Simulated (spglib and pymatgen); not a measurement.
## K7NbAs4: one structure

```cif
data_As8K14Nb2
_chemical_formula_sum 'K14 Nb2 As8'
_space_group_name_H-M_alt 'Pmn21'
_space_group_IT_number 31
_space_group_name_Hall 'P 2ac -2'
_cell_length_a 10.26483
_cell_length_b 9.15761
_cell_length_c 8.33512
_cell_angle_alpha 90.000
_cell_angle_beta 90.000
_cell_angle_gamma 90.000
loop_
_space_group_symop_operation_xyz
  'x, y, z'
  '-x+1/2, -y, z+1/2'
  '-x, y, z'
  'x+1/2, -y, z+1/2'
loop_
_atom_site_label
_atom_site_type_symbol
_atom_site_symmetry_multiplicity
_atom_site_Wyckoff_symbol
_atom_site_fract_x
_atom_site_fract_y
_atom_site_fract_z
_atom_site_occupancy
K1 K 4 b 0.21670 0.16430 0.20720 1
K2 K 4 b 0.21100 0.53280 0.37300 1
K3 K 2 a 0.00000 0.33850 0.66260 1
K4 K 2 a 0.00000 0.03830 0.87410 1
K5 K 2 a 0.00000 0.89950 0.39190 1
Nb1 Nb 2 a 0.50000 0.32500 0.49850 1
As1 As 2 a 0.50000 0.31700 0.19950 1
As2 As 4 b 0.29650 0.19160 0.59360 1
As3 As 2 a 0.00000 0.41020 0.07830 1
```

Which lines does a powder of this crystal give with Mo Kα radiation (λ = 0.71073 Å)?

Simulated powder pattern, Mo Kα, λ = 0.71073 Å (kinematic, ideal powder, no thermal factors, no anomalous dispersion; the 30 strongest lines at most, above 1 %, up to 2θ = 45°):

| 2θ (°) | d (Å) | I/Imax (%) | hkl |
|---|---|---|---|
| 4.45 | 9.158 | 17 | (010) |
| 5.96 | 6.833 | 56 | (110) |
| 6.30 | 6.471 | 67 | (101) |
| 6.61 | 6.164 | 34 | (011) |
| 9.10 | 4.477 | 14 | (210) |
| 9.78 | 4.168 | 18 | (002) |
| 12.89 | 3.165 | 33 | (301) |
| 12.91 | 3.161 | 44 | (221) |
| 13.24 | 3.082 | 41 | (022) |
| 13.38 | 3.051 | 100 | (212) |
| 13.64 | 2.992 | 26 | (311) |
| 14.24 | 2.866 | 22 | (031) |
| 14.79 | 2.761 | 32 | (131) |
| 15.23 | 2.682 | 26 | (103) |
| 15.36 | 2.659 | 30 | (013) |
| 15.57 | 2.624 | 88 | (230) |
| 15.69 | 2.604 | 19 | (321) |
| 15.87 | 2.574 | 18 | (113) |
| 15.92 | 2.566 | 50 | (400) |
| 17.21 | 2.375 | 13 | (023) |
| 17.32 | 2.361 | 16 | (213) |
| 18.61 | 2.197 | 12 | (331) |
| 20.54 | 1.993 | 15 | (501)+(114) |
| 20.99 | 1.951 | 14 | (323) |
| 21.53 | 1.903 | 15 | (340) |
| 21.97 | 1.865 | 13 | (124) |
| 23.47 | 1.747 | 24 | (314) |
| 24.56 | 1.671 | 35 | (243) |
| 24.59 | 1.669 | 20 | (531) |
| 26.30 | 1.562 | 12 | (215) |

The structure is the DFT-relaxed one (GGA, GGA+U or r2SCAN) of Materials Project entry mp-18361. (spglib and pymatgen; tolerance 0.01 Å.)
